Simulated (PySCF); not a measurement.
Gas-phase reaction: SiHCl3 = SiHCl2 + Cl

Computed with PySCF and rigid-rotor harmonic-oscillator thermochemistry at 1 bar. † marks an energy on the PBE0/def2-TZVP geometry and frequencies; other levels use their own. MP2 and CCSD(T) freeze the core. Open shells (unrestricted): SiHCl2 (multiplicity 2), Cl (multiplicity 2); the rest are closed-shell singlets. Spin-orbit splitting is ignored; it lowers the true energy and changes the entropy of Cl. SiHCl2: computed as isolated molecules; such fragments, hydroxides, amides, oligomers or adducts are transient or little studied in the gas. MP2 isn't extrapolated to the basis-set limit. CCSD(T) isn't extrapolated to the basis-set limit.

| level | ΔH°(298 K), kJ |
|---|---|
| CCSD(T)/def2-SVP† | 426 |
| CCSD(T)/def2-TZVPP† | [?] |
| MP2/def2-SVP† | 444 |
| PBE/def2-SVP | [?] |
| PBE/def2-TZVP† | [?] |
| PBE0/def2-QZVP† | 448 |
| r2SCAN/def2-TZVP† | [?] |
| ωB97M-V/def2-TZVP† | 473 |

Some entries are withheld; supply them.


- CCSD(T)/def2-TZVPP†, ΔH°(298 K), kJ: 452
- PBE/def2-SVP, ΔH°(298 K), kJ: 445
- PBE/def2-TZVP†, ΔH°(298 K), kJ: 448
- r2SCAN/def2-TZVP†, ΔH°(298 K), kJ: 452
